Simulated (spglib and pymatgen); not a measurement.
```cif
data_Ge6La2Ti2
_chemical_formula_sum 'La2 Ti2 Ge6'
_space_group_name_H-M_alt 'P63/mmc'
_space_group_IT_number 194
_space_group_name_Hall '-P 6c 2c'
_cell_length_a 6.29782
_cell_length_b 6.29782
_cell_length_c 5.93979
_cell_angle_alpha 90.000
_cell_angle_beta 90.000
_cell_angle_gamma 120.000
loop_
_atom_site_label
_atom_site_type_symbol
_atom_site_symmetry_multiplicity
_atom_site_Wyckoff_symbol
_atom_site_fract_x
_atom_site_fract_y
_atom_site_fract_z
_atom_site_occupancy
La1 La 2 d 0.66667 0.33333 0.25000 1
Ti1 Ti 2 a 0.00000 0.00000 0.00000 1
Ge1 Ge 6 h 0.19767 0.39534 0.25000 1
```

### Question
List the strongest reflections for Mo Kα radiation (λ = 0.71073 Å).

### Answer
Simulated powder pattern, Mo Kα, λ = 0.71073 Å (kinematic, ideal powder, no thermal factors, no anomalous dispersion; the 30 strongest lines at most, above 1 %, up to 2θ = 45°):

```json
[
 {"2θ (°)": "7.47", "d (Å)": "5.454", "I/Imax (%)": "3.3", "hkl": "(1 0 -1 0)"},
 {"2θ (°)": "12.96", "d (Å)": "3.149", "I/Imax (%)": "20", "hkl": "(1 1 -2 0)"},
 {"2θ (°)": "13.74", "d (Å)": "2.970", "I/Imax (%)": "33", "hkl": "(0002)"},
 {"2θ (°)": "14.98", "d (Å)": "2.727", "I/Imax (%)": "12", "hkl": "(2 0 -2 0)"},
 {"2θ (°)": "15.66", "d (Å)": "2.608", "I/Imax (%)": "23", "hkl": "(1 0 -1 2)"},
 {"2θ (°)": "16.49", "d (Å)": "2.478", "I/Imax (%)": "100", "hkl": "(2 0 -2 1)"},
 {"2θ (°)": "19.85", "d (Å)": "2.061", "I/Imax (%)": "7.4", "hkl": "(2 1 -3 0)"},
 {"2θ (°)": "20.38", "d (Å)": "2.009", "I/Imax (%)": "33", "hkl": "(2 0 -2 2)"},
 {"2θ (°)": "21.03", "d (Å)": "1.947", "I/Imax (%)": "16", "hkl": "(2 1 -3 1)"},
 {"2θ (°)": "23.59", "d (Å)": "1.738", "I/Imax (%)": "11", "hkl": "(3 0 -3 1)"},
 {"2θ (°)": "25.63", "d (Å)": "1.602", "I/Imax (%)": "29", "hkl": "(2 0 -2 3)"},
 {"2θ (°)": "26.09", "d (Å)": "1.574", "I/Imax (%)": "17", "hkl": "(2 2 -4 0)"},
 {"2θ (°)": "27.69", "d (Å)": "1.485", "I/Imax (%)": "8.0", "hkl": "(0004)"},
 {"2θ (°)": "28.06", "d (Å)": "1.466", "I/Imax (%)": "6.4", "hkl": "(3 1 -4 1)"},
 {"2θ (°)": "28.82", "d (Å)": "1.428", "I/Imax (%)": "6.5", "hkl": "(2 1 -3 3)"},
 {"2θ (°)": "29.60", "d (Å)": "1.391", "I/Imax (%)": "12", "hkl": "(2 2 -4 2)"},
 {"2θ (°)": "30.57", "d (Å)": "1.348", "I/Imax (%)": "9.8", "hkl": "(3 1 -4 2)"},
 {"2θ (°)": "30.68", "d (Å)": "1.343", "I/Imax (%)": "3.5", "hkl": "(1 1 -2 4)"},
 {"2θ (°)": "30.78", "d (Å)": "1.339", "I/Imax (%)": "4.9", "hkl": "(3 0 -3 3)"},
 {"2θ (°)": "31.02", "d (Å)": "1.329", "I/Imax (%)": "10", "hkl": "(4 0 -4 1)"},
 {"2θ (°)": "34.39", "d (Å)": "1.202", "I/Imax (%)": "3.4", "hkl": "(3 1 -4 3)"},
 {"2θ (°)": "34.74", "d (Å)": "1.190", "I/Imax (%)": "3.6", "hkl": "(4 1 -5 0)"},
 {"2θ (°)": "35.90", "d (Å)": "1.153", "I/Imax (%)": "11", "hkl": "(3 2 -5 2)"},
 {"2θ (°)": "36.90", "d (Å)": "1.123", "I/Imax (%)": "5.9", "hkl": "(4 0 -4 3)"},
 {"2θ (°)": "38.09", "d (Å)": "1.089", "I/Imax (%)": "8.2", "hkl": "(2 0 -2 5)"},
 {"2θ (°)": "38.41", "d (Å)": "1.080", "I/Imax (%)": "9.7", "hkl": "(2 2 -4 4)"},
 {"2θ (°)": "39.58", "d (Å)": "1.050", "I/Imax (%)": "3.5", "hkl": "(3 3 -6 0)"},
 {"2θ (°)": "40.97", "d (Å)": "1.016", "I/Imax (%)": "3.1", "hkl": "(4 2 -6 1)"},
 {"2θ (°)": "42.81", "d (Å)": "0.974", "I/Imax (%)": "3.5", "hkl": "(4 2 -6 2)"},
 {"2θ (°)": "43.14", "d (Å)": "0.967", "I/Imax (%)": "5.7", "hkl": "(5 1 -6 1)"}
]
```

Coordinates from mp-20085 of the Materials Project (computed, not measured). Analysis: spglib and pymatgen, 0.01 Å.
